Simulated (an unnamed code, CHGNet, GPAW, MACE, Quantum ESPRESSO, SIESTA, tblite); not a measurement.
# tblite on RbB5H5 (P2_1/c) (88 atoms): settings against a plane-wave reference

Wanted: tblite inputs and outputs for RbB5H5 (P2_1/c) (88 atoms), checked against a plane-wave reference.

Program: tblite 0.8.0. Level of theory: the method is named at each step. Results are calculated unless marked as measured.

## Step 1: The starting structure

The cell holds 88 atoms: 8 Rb, 40 B and 40 H. Cell: a = 7.042 Å, b = 11.369 Å, c = 14.504 Å, α = 90.0°, β = 114.8°, γ = 90.0°. It derives from RbB5H5 (P2_1/c), repeated 1×1×1. RbB5H5, space group P2_1/c, structure from the Crystallography Open Database, 1 x 1 x 1 conventional cells; every coordinate displaced by a Gaussian of 0.02 Å; bonds to H set to neutron lengths (C-H 1.089, N-H 1.015, O-H 0.983, B-H 1.19 Å) where the listed ones are shorter. Then every atom was moved at random, 0.03 Å r.m.s. a Cartesian component (hydrogen 0.6 of that).

The yardstick, on the same geometry:

```
method                                           : Kohn-Sham DFT, PBE, SSSP efficiency 1.3.0 pseudopotentials, plane waves (Quantum ESPRESSO 7.5); sssp-pbe-1.3.0-efficiency, cutoffs 45/360 Ry, Γ point
r.m.s. force component                           : 2.032 eV/Å
longest force                                    : 13.59 eV/Å
pressure                                         : 2.092 GPa
gap (highest filled to lowest empty level) : 3.181 eV
time                                             : 2.6 min on 2 MPI ranks of Arm Neoverse N1, shared host
CPU time                                         : 5.2 min
```

## Step 2: GFN1-xTB

Method: GFN1-xTB tight binding, diagonalisation.

Contents of run.py:

```python
import numpy as np
from ase.io import read
from tblite.ase import TBLite

atoms = read("structure.xyz")
atoms.calc = TBLite(method="GFN1-xTB", electronic_temperature=580, accuracy=1.0, max_iterations=250, mixer_damping=0.1, verbosity=1)
energy = atoms.get_potential_energy()
forces = atoms.get_forces()
print(f"energy {energy:.6f} eV")
print("forces (eV/A)")
for i, (a, f) in enumerate(zip(atoms, forces)):
    print(f"{i:4d} {a.symbol:2s} {f[0]:10.5f} {f[1]:10.5f} {f[2]:10.5f}")
stress = -atoms.get_stress(voigt=False) * 160.21766
print("stress (GPa, compression positive)")
for row in stress:
    print(" ".join(f"{x:10.4f}" for x in row))
print("charges (e)")
print(np.array2string(atoms.get_charges(), precision=4, suppress_small=True, max_line_width=110, threshold=100000))
```

Contents of structure.xyz:

```xyz
88
Lattice="7.04230 0.00000 0.00000 0.00000 11.36880 0.00000 -6.08516 0.00000 13.16563" Properties=species:S:1:pos:R:3 pbc="T T T"
Rb -1.28826 0.39302 4.34439
Rb 5.29944 6.13233 2.22170
Rb 2.23583 11.02603 8.79332
Rb -4.27387 5.31707 10.90878
Rb 1.91693 9.79831 0.74702
Rb 2.07625 4.13131 5.81552
Rb -0.98342 1.57958 12.43639
Rb -1.10359 7.24374 7.32233
B -1.31455 0.94645 8.08896
B -0.75466 6.63813 11.67159
B 2.30105 10.45395 5.14631
B 1.73870 4.78513 1.47179
B -0.69211 2.36346 9.47570
B -1.40866 7.97919 10.26142
B 1.68995 9.01250 3.65491
B 2.33697 3.30366 2.97464
B -2.39133 1.77080 9.05940
B 0.34884 7.41018 10.78384
B 3.40826 9.57207 4.14494
B 0.57854 3.92212 2.46645
B -0.56579 2.12506 6.81743
B -1.49936 7.74772 12.89244
B 1.47969 9.24511 6.38309
B 2.52154 3.58299 0.23303
B -0.25816 3.49147 8.16230
B -1.86422 9.18031 11.58273
B 1.24075 7.78717 5.02124
B 2.80889 2.18542 1.55183
B -2.39953 1.89404 6.97541
B 0.25176 7.63222 12.73722
B 3.35672 9.42985 6.11254
B 0.71053 3.74454 0.47317
B 0.35121 1.81787 8.32213
B -2.38786 7.40325 11.51242
B 0.59730 9.58617 4.88656
B 3.40875 3.88506 1.68546
B -1.45423 3.61619 9.07375
B -0.65849 9.25670 10.66561
B 2.37691 7.73090 4.15270
B 1.61220 2.05025 2.53228
B -3.24331 3.04968 7.90188
B 1.12388 8.68849 11.82958
B 4.10114 8.29024 5.16962
B -0.17780 2.55207 1.25850
B -1.77128 3.68281 7.07034
B -0.31909 9.36050 12.59477
B 2.71792 7.62108 6.08055
B 1.31879 2.04900 0.52860
H -0.51682 2.03899 10.65468
H -1.54694 7.70998 9.08771
H 1.51382 9.31650 2.49252
H 2.55068 3.66576 4.06212
H 4.05771 1.23954 6.16481
H -0.09629 6.94736 0.42880
H -3.13050 10.14086 6.96014
H 0.98522 4.43054 12.73630
[... 28 atom lines left out ...]
H 2.76150 3.52456 7.80669
H -4.81210 9.19861 11.91924
H -1.79333 7.84220 5.34801
H 5.80989 2.12119 1.27377
```

Started as:

```bash
$ OMP_NUM_THREADS=1 python run.py > output.txt
```

Output:

```text
------------------------------------------------------------
  cycle        total energy    energy error   density error
------------------------------------------------------------
      1     -79.32246944952  -8.0352032E+01   7.6234646E-01
      2     -77.27382604643   2.0486434E+00   6.7954897E-01
      3      263.5676572789   3.4084148E+02   8.7358275E-01
      4     -67.68987502708  -3.3125753E+02   1.4078887E-01
      5     -80.58787694743  -1.2898002E+01   3.1467675E-02
      6     -71.89557730697   8.6922996E+00   1.1114701E-01
      7     -80.87570774652  -8.9801304E+00   1.1750416E-02
      8     -80.94049845348  -6.4790707E-02   5.9188586E-03
      9     -80.95767226544  -1.7173812E-02   1.0402943E-03
     10     -80.95684964457   8.2262087E-04   1.3560964E-03
     11     -80.95761605525  -7.6641069E-04   8.0786498E-04
     12     -80.95799537889  -3.7932364E-04   3.1831464E-04
     13     -80.95804392990  -4.8551006E-05   1.7048783E-04
     14     -80.95806234731  -1.8417412E-05   4.9175713E-05
     15     -80.95806305409  -7.0677569E-07   2.8792426E-05
     16     -80.95806313850  -8.4409436E-08   2.6137542E-05
     17     -80.95806356415  -4.2565397E-07   9.7175081E-06
------------------------------------------------------------
energy -2202.981119 eV
forces (eV/A)
   0 Rb   -0.23433    0.61431   -0.26967
   1 Rb    0.17632    0.50204    0.27652
   2 Rb    0.44385   -1.09017    0.34947
   3 Rb   -0.49923   -1.12558   -0.39237
   4 Rb    0.62750    0.49309   -1.35860
   5 Rb   -0.67378    0.46875    1.20735
   6 Rb   -0.65635   -0.39348    0.89854
   7 Rb    0.59919   -0.40867   -1.16294
   8 B     1.49844   -0.48824   -0.19206
   9 B    -2.03246   -2.98875   -0.11078
  10 B    -1.53759   -0.84786   -0.34565
  11 B     0.93148   -1.41101    0.74400
  12 B     1.66122   -4.75251    3.12174
  13 B    -1.41630   -3.77242   -1.62771
  14 B    -2.00242    4.63413   -0.83967
  15 B     1.68142    4.48182   -0.06609
  16 B    -1.50126    1.81984   -1.87573
  17 B     1.66141    2.30179    0.30580
  18 B     0.04012   -1.35041    1.59200
  19 B     0.87677   -2.10136   -2.67512
  20 B    -0.63642    0.78820    1.20459
  21 B    -0.23591    1.54230    0.28197
  22 B     0.70213   -0.92212   -2.55220
  23 B    -0.47902   -0.69203    1.03659
[...]
80 H    -0.01400    0.09374   -0.00637
  81 H    -0.12554   -0.04498   -0.28596
  82 H     0.07628   -1.24037    0.94943
  83 H     0.32969   -0.39439   -0.26376
  84 H    -0.86410    0.35828    0.36545
  85 H    -0.62379   -0.37992   -0.40596
  86 H    -0.85254    0.29067   -0.64512
  87 H    -0.86770   -0.41223    0.12535
stress (GPa, compression positive)
    1.2944    -0.2547    -2.4356
   -0.2547     0.7258     0.1910
   -2.4356     0.1910     1.0451
charges (e)
[ 0.636   0.6345  0.6337  0.6352  0.6217  0.6317  0.6205  0.6288 -0.0002  0.0305  0.0087 -0.002   0.0379
  0.0228  0.0052  0.009   0.0002 -0.0029  0.0056 -0.0236  0.0072  0.0234 -0.0017  0.0284  0.0438  0.0277
  0.029   0.0418  0.0242  0.0437  0.0252  0.0377 -0.105  -0.104  -0.1209 -0.1207  0.0409  0.0405  0.0622
  0.0294 -0.1366 -0.113  -0.1231 -0.119  -0.0209 -0.0187 -0.0134 -0.0157 -0.1302 -0.1255 -0.1253 -0.1143
 -0.1005 -0.117  -0.1138 -0.1273 -0.1109 -0.1115 -0.1082 -0.0998 -0.1139 -0.1183 -0.1052 -0.1127 -0.1331
 -0.1426 -0.1504 -0.1266 -0.119  -0.1302 -0.1077 -0.1048 -0.1284 -0.1115 -0.1108 -0.1235 -0.1047 -0.1158
 -0.0924 -0.1019 -0.1236 -0.1283 -0.1089 -0.1273 -0.091  -0.1046 -0.1163 -0.0876]
```

Banners, paths, timers and routine set-up lines are dropped from the logs unmarked, and long logs keep their key lines alone; longer cuts are marked.

Against the reference:

| Property | Result |
| --- | --- |
| r.m.s. force component | 1.797 eV/Å |
| r.m.s. difference of force components | 639.1 meV/Å |
| longest difference of force vectors | 2243 meV/Å |
| force difference over r.m.s. force | 31.46 % |
| slope of forces against the reference's | 0.8416 |
| correlation of force components | 0.9516 |
| pressure | 1.022 GPa |
| pressure difference | -1.071 GPa |

Length of the force difference by element (eV/Å):

```tsv
element	atoms	mean	most
B	40	1.2	2.2
H	40	0.65	1.8
Rb	8	1.1	1.6
```

Local excerpt of 9 atoms (numbers count through the whole input) about B39, which bears the longest force; x, y, z are measured from there.

```tsv
atom	x	y	z	distance (Å)	Mulliken charge (e)	Fx	Fy	Fz (eV/Å)
B39	0.00	0.00	0.00	0.00	0.06	10.84	-4.76	-4.21
H67	0.63	-0.88	-0.79	1.34	-0.15	-0.99	0.78	0.93
B27	-1.14	0.06	0.87	1.43	0.03	-5.88	1.52	4.76
B15	-0.69	1.28	-0.50	1.54	0.01	-2.00	4.63	-0.84
B47	0.34	-0.11	1.93	1.96	-0.01	0.37	2.55	-2.15
B43	1.72	0.56	1.02	2.08	-0.12	-0.78	-0.92	0.22
B19	1.03	1.84	-0.01	2.11	0.01	0.04	-1.35	1.59
H75	-1.96	-0.75	0.78	2.23	-0.11	-1.26	-0.91	0.22
H51	-0.86	1.59	-1.66	2.45	-0.13	-0.67	-0.75	1.42
```

Atoms are counted from 1 here, from 0 in the log.

Forces lie 31 % from the reference's.

## Step 3: Summary of results

* force difference from the reference: tblite GFN1-xTB, 31 %

**Reading.** Tight binding differs by 31 % (tblite GFN1-xTB); it is another model, with fitted parameters of its own, and the xTB methods hold dispersion. Periodic xTB results under one method name differ between programs and library versions. The reference's pressure holds the uncorrected Pulay stress of its 45 Ry basis, so small pressure differences, and their order, may be the reference's own error. The published positions, changed by the recipe (random displacements or longer bonds to H), lie far from the minimum at this level of theory. The reference's pressure of 2.1 GPa belongs to a cell and atoms that aren't relaxed at this level. The electronic-structure runs sample only Γ, in a cell whose shortest periodic width is 6 Å.

[Also dropped from logs without a mark: logging warnings of Python, and SIESTA's first energy breakdown and zero terms.]

[Logs are printed without paths, hosts, clocks, repeated set-up lines and the standing remarks that a program may print on its own settings, such as how far it seeks lower states.]

[Hosts, paths, dates, database ids (printed as entryN), source tags and the programs' standing remarks are cut or masked in the printed files.]
